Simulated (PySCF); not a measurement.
Gas-phase reaction: Ge(CH3)4 + 3 GeH4 → 4 CH3GeH3

Energies from PySCF, thermal terms from the rigid-rotor harmonic-oscillator model, ideal gas at 1 bar. † marks an energy on the PBE0/def2-TZVP geometry and frequencies. CCSD(T) freezes the core. All species are closed-shell singlets. B3LYP is the form with VWN-RPA correlation. Ge: all electrons, no relativistic terms. CCSD(T) isn't extrapolated to the basis-set limit. The harmonic model lacks anharmonicity and excited electronic states, which grow with temperature; levels with a mode under 35 cm⁻¹ are left out. Internal rotation in Ge(CH3)4, CH3GeH3 is treated as a harmonic vibration of one conformer, which makes the entropy rough.

ΔH° and ΔS° at 298 K: B3LYP/def2-TZVP† 4 kJ, 47 J/K; BLYP/def2-TZVP† 3 kJ, 47 J/K; CCSD(T)/def2-SVP† 13 kJ, 47 J/K.

With the heat capacities included, give log10 K (1 bar) at 600, 1200, 1400, 1600, 2500 K from B3LYP/def2-TZVP†, BLYP/def2-TZVP†, CCSD(T)/def2-SVP†.


```tsv
T (K)	B3LYP/def2-TZVP†	BLYP/def2-TZVP†	CCSD(T)/def2-SVP†
600	2.1	2.2	1.3
1200	2.2	2.2	1.8
1400	2.2	2.2	1.8
1600	2.2	2.2	1.9
2500	2.2	2.2	2.0
```
